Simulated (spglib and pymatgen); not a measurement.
Ir₃Rh in I4/mmm

Space group I4/mmm (No. 139); a = b = 3.8382 Å, c = 7.6854 Å, α = β = γ = 90.00°

| atom | site | symmetry | x | y | z |
|---|---|---|---|---|---|
| Ir | 4d | -4m2 | 0.0000 | 0.5000 | 0.2500 |
| Ir | 2b | 4/mmm | 0.0000 | 0.0000 | 0.5000 |
| Rh | 2a | 4/mmm | 0.0000 | 0.0000 | 0.0000 |

**Question.** Decompose the zone-centre vibrations into irreducible representations and say which are IR or Raman active.

**Answer.** Point group 4/mmm, 4 atoms in the primitive cell, 12 modes. Γ = B1g + Eg + 3A2u + 3Eu. Acoustic: A2u + Eu. IR active: 2A2u + 2Eu. Raman active: B1g + Eg. Silent: none. (Labels as in phonopy's character tables, standard setting.)

**Question.** Can this crystal be polar, piezoelectric or chiral, and how many independent tensor components has it?

**Answer.** 
| Quantity | Value |
|---|---|
| Point group | 4/mmm |
| Centre of inversion | yes |
| Chiral (Sohncke) group | no |
| Spontaneous polarisation | forbidden |
| Dielectric tensor | 2 independent; non-zero ε11, ε22, ε33 |
| Piezoelectric tensor | all zero |
| Elastic tensor | 6 independent; non-zero C11, C12, C13, C22, C23, C33, C44, C55, C66 |

(Cartesian frame: a along x, b in the xy plane; Voigt indices.)

The structure is the DFT-relaxed one (GGA, GGA+U or r2SCAN) of Materials Project entry mp-863709. Worked out with spglib and pymatgen to 0.01 Å.
